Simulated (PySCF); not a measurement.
Ligand exchange on a metal centre used in film growth or etching (Zr Cl-OH). All species are isolated molecules in the gas phase. One relaxed conformer stands for each flexible species; it need not be the lowest. In the def2 sets, heavy atoms carry core potentials. All members: neutral, multiplicity 1. Level: TPSSh-D3(BJ)/def2-TZVP // PBE-D3(BJ)/def2-SVP (PySCF), beside PBE-D3(BJ)/def2-TZVP // PBE-D3(BJ)/def2-SVP (PySCF) at the same geometries.  Orbital energies are measured against the vacuum level.

```csv
species,"HOMO, PBE (eV)","HOMO, TPSSh-D3(BJ) (eV)"
[Zr(Cl)4],-8.34,-9.01
[Zr(Cl)3(OH)],-7.92,-8.58
[Zr(Cl)2(OH)2],-7.52,-8.18
[Zr(Cl)(OH)3],-7.10,withheld
[Zr(OH)4],-6.77,-7.51
```

### Question
Fit y = a + b·x, y being the HOMO at the first level, to the 4 complete rows by least squares, with x = the PBE value in eV. Give a, b and the rms residual, and predict the withheld value.

### Answer
Means of the 4 rows: x̄ = -7.6375, ȳ = -8.32 eV. Σ(x − x̄)² = 1.3397 and Σ(x − x̄)(y − ȳ) = 1.2773, so b = 0.953 and a = ȳ − b·x̄ = -1.041 eV. The rms residual is 0.020 eV. At x = -7.1 the line gives -7.81 eV. The run for [Zr(Cl)(OH)3] gave -7.77 eV, so the line is off by 0.04 eV, within twice the rms residual.

Codes: PySCF.
